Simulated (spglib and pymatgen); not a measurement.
# Ce₃Sn in Pm-3m

Space group Pm-3m (No. 221); a = b = c = 4.8708 Å, α = β = γ = 90.00°

```json
[
 {"atom": "Ce", "site": "3c", "symmetry": "4/mm.m", "x": "0.0000", "y": "0.5000", "z": "0.5000"},
 {"atom": "Sn", "site": "1a", "symmetry": "m-3m", "x": "0.0000", "y": "0.0000", "z": "0.0000"}
]
```

Task: Describe the stacking of atomic layers parallel to (110) and the surface mesh of an ideal cut.

Result: Surface mesh 4.871 Å × 6.888 Å, angle 90.0°, area 33.55 Å². The stacking repeats (up to a lateral shift) every 3.444 Å. Layers (atoms within 0.1 Å grouped), per mesh:

| layer | height (Å) | atoms | gap to next (Å) |
|---|---|---|---|
| 1 | 0.00 | Ce2 | 1.72 |
| 2 | 1.72 | Sn Ce | 1.72 |

The structure is the DFT-relaxed one (GGA, GGA+U or r2SCAN) of Materials Project entry mp-20735. Worked out with spglib and pymatgen to 0.01 Å.
